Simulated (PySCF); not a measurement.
Gas-phase reaction: Cu₂ + 2 H → 2 CuH

Energies from PySCF (xtb for GFN2), thermal terms from the rigid-rotor harmonic-oscillator model, ideal gas at 1 bar. † marks an energy on the PBE0/def2-TZVP geometry and frequencies; other levels use their own. Open shells (unrestricted): H (multiplicity 2); the rest are closed-shell singlets. GFN2 has no spin-polarisation term. Cu: all electrons, no relativistic terms.

ωB97X-V/def2-TZVP† gives ΔH°(298 K) = -331 kJ.

What do PBE0/def2-SVP†, PBE/def2-TZVP†, GFN2-xTB give?

PBE0/def2-SVP†: -298 kJ; PBE/def2-TZVP†: -312 kJ; GFN2-xTB: -576 kJ. For scale, ΔH°(298 K) is -331 kJ at this level, -333 kJ at ωB97M-V/def2-TZVP†, and runs from -576 to -197 kJ over the 20 levels computed.
